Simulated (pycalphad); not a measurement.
Computed with pycalphad from the COST 507 light-alloy database (1999), at 1 atm. No gas phase is included, though pure Zn would boil below 1450 K. The data set is of 1999 and partly superseded. Diffusion is slow at the low end, where real alloys seldom reach equilibrium.

Task: How does the equilibrium phase assembly of Zn-74.2Cu (at.%) change on cooling from 1450 K to 350 K?

Result: 
```
T (K)      phases above     phases below
------  ---------------  ---------------
1242.2           LIQUID  FCC_A1 + LIQUID
1214.4  FCC_A1 + LIQUID           FCC_A1
```
Changes were sought between steps of 50 K, so a narrower field can be missed.

FCC_A1 is fcc.
